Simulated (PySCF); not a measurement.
Gas-phase reaction: 5 C₂H₂ (acetylene) + C₂H₆ → 4 C₃H₄ (propyne)

Computed with PySCF and rigid-rotor harmonic-oscillator thermochemistry at 1 bar. Table values come from the NASA 1993 polynomials. † marks an energy on the PBE0/def2-TZVP geometry and frequencies. MP2 freezes the core. All species are closed-shell singlets. MP2 isn't extrapolated to the basis-set limit.

MP2/def2-SVP† gives ΔH°(298 K) = -346.8 kJ.

What does ωB97M-V/def2-TZVP† give, and where does the table lie?

ωB97M-V/def2-TZVP†: -339.2 kJ. Table: -319.1 kJ.
